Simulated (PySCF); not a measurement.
Gas-phase reaction: 3 GeI4 + GeH4 → 4 GeI2 + 4 HI

Computed with PySCF (xtb for GFN2) and rigid-rotor harmonic-oscillator thermochemistry at 1 bar. † marks an energy on the PBE0/def2-TZVP geometry and frequencies; other levels use their own. All species are closed-shell singlets. I: scalar-relativistic def2 core potential, no spin-orbit coupling. Ge: all electrons, no relativistic terms. The harmonic model lacks anharmonicity and excited electronic states, which grow with temperature; levels with a mode under 35 cm⁻¹ are left out. Soft modes under 120 cm⁻¹ make the harmonic entropy rough for GeI4, GeI2.

ΔH° and ΔS° at 298 K: GFN2-xTB 36 kJ, 636 J/K; HF/def2-TZVP† 408 kJ, 655 J/K; M06-2X/def2-TZVP† 495 kJ, 655 J/K; PBE/def2-SVP 362 kJ, 649 J/K; PBE0/def2-QZVP† 437 kJ, 655 J/K.

Problem. With the heat capacities included, give log10 K (1 bar) at 600, 800, 1000, 1400, 2500 K from GFN2-xTB, HF/def2-TZVP†, M06-2X/def2-TZVP†, PBE/def2-SVP, PBE0/def2-QZVP†.

Solution. 
```tsv
T (K)	GFN2-xTB	HF/def2-TZVP†	M06-2X/def2-TZVP†	PBE/def2-SVP	PBE0/def2-QZVP†
600	29.8	-1.5	-9.1	2.2	-4.1
800	30.3	7.1	1.4	9.8	5.1
1000	30.5	12.1	7.6	14.2	10.6
1400	30.5	17.7	14.4	19.1	16.6
2500	30.0	23.3	21.5	23.9	22.7
```
